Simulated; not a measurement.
One start relaxed at several levels (unnamed code in def2-TZVP with def2 ECPs; the program runs unrestricted): [C3H9SiTe]+, multiplicity 3.

```xyz
14

C     -0.2863     1.7737    -0.4465
Si     0.0481     0.0209     0.1530
C      1.5663    -0.8234    -0.6288
C     -1.4384    -1.1084     0.5339
Te     0.9461     0.5248     2.6846
H     -0.6600     1.7972    -1.4686
H     -1.0759     2.2602     0.2201
H      0.5582     2.4322    -0.3998
H      2.4853    -0.2590    -0.4862
H      1.7076    -1.8240    -0.2816
H      1.4058    -0.9089    -1.6627
H     -1.8741    -1.3999    -0.4194
H     -1.1477    -1.9590     1.1179
H     -2.2349    -0.5263     1.0839
```
Charge +1, spin multiplicity 3.

Bonds are judged by distance (1.2 times the sum of covalent radii, 1.32 for bridging hydrogen, 1.5 where pieces are held stiffly; atoms across a flat four-ring of two O, N, S or halogen bridges, and doubly bridged s-block atoms, are not joined).

The multiplicity alone is fixed; the levels may sit in different spatial states.

```csv
level,first stationary point,lowering from it (kcal/mol),final structure,point group,C–Si bonds (Å),Si–Te bonds (Å),C–H bonds (Å),lowest mode (cm⁻¹),"rough cost (core-s, shared machine)"
PBE,minimum,0.0,same bonds,C3v,1.873,2.637,1.098 to 1.104,107,800
r2SCAN,minimum,0.0,same bonds,C3v,1.856,2.646,1.091 to 1.097,111,1000
B3LYP (VWN5),minimum,0.0,same bonds,C3v,1.863,2.696,1.091 to 1.096,115,2000
PBE0,minimum,0.0,same bonds,C3v,(withheld),(withheld),1.091 to 1.097,(withheld),2000
```

Question: Estimate the withheld PBE0 entries.

Answer: 
- PBE0, C–Si bonds (Å): 1.855
- PBE0, Si–Te bonds (Å): 2.653
- PBE0, lowest mode (cm⁻¹): 114

No other multiplicity that converged ends lower. Spin–orbit coupling is left out, which matters for heavy atoms.
PBE, B3LYP (VWN5): At the end point <S²> = 2.00.
r2SCAN, PBE0: At the end point <S²> = 2.01.
